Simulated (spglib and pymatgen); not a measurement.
Space group C2/m (No. 12); a = 13.444 Å, b = 3.990 Å, c = 7.591 Å, α = 90.00°, β = 105.11°, γ = 90.00°

| atom | site | symmetry | x | y | z |
|---|---|---|---|---|---|
| K | 4i | m | 0.3567 | 0.0000 | 0.4346 |
| Pr | 4i | m | 0.1496 | 0.5000 | 0.0796 |
| Pd | 4i | m | 0.0065 | 0.0000 | 0.7724 |
| O | 4i | m | 0.3318 | 0.5000 | 0.1340 |
| O | 4i | m | 0.1521 | 0.0000 | 0.2806 |
| O | 4i | m | 0.4933 | 0.0000 | 0.1903 |

### Question
What layers does a cut along (010) meet, and what is the surface unit cell?

### Answer
Surface mesh 7.591 Å × 13.444 Å, angle 105.1°, area 98.52 Å². The stacking repeats (up to a lateral shift) every 1.995 Å. Layers (atoms within 0.1 Å grouped), per mesh:

```csv
layer,height (Å),atoms,formal charge,gap to next (Å)
1,0.00,K2 O6 Pd2 Pr2,0,1.99
```

With formal charges K +1, Pr +3, Pd +2, O -2: every layer is neutral, Tasker type I (non-polar).

The structure is the DFT-relaxed one (GGA, GGA+U or r2SCAN) of Materials Project entry mp-560569. By spglib and pymatgen, symprec 0.01 Å.
